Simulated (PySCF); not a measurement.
Gas-phase reaction: 3 GeF2 + 2 H2 → 2 GeF3 + GeH4

Energies from PySCF, thermal terms from the rigid-rotor harmonic-oscillator model, ideal gas at 1 bar. † marks an energy on the PBE0/def2-TZVP geometry and frequencies. Open shells (unrestricted): GeF3 (multiplicity 2); the rest are closed-shell singlets. Ge: all electrons, no relativistic terms. GeF3: computed as isolated molecules; such fragments, hydroxides, amides, oligomers or adducts are transient or little studied in the gas.

ωB97X-V/def2-TZVP† gives ΔH°(298 K) = 147 kJ.

### Question
What do HF/def2-TZVP†, ωB97M-V/def2-TZVP†, M06-2X/def2-TZVP† give?

### Answer
HF/def2-TZVP†: 57 kJ; ωB97M-V/def2-TZVP†: 180 kJ; M06-2X/def2-TZVP†: 135 kJ. For scale, ΔH°(298 K) is 147 kJ at this level, 180 kJ at ωB97M-V/def2-TZVP†, and runs from 57 to 495 kJ over the 20 levels computed.
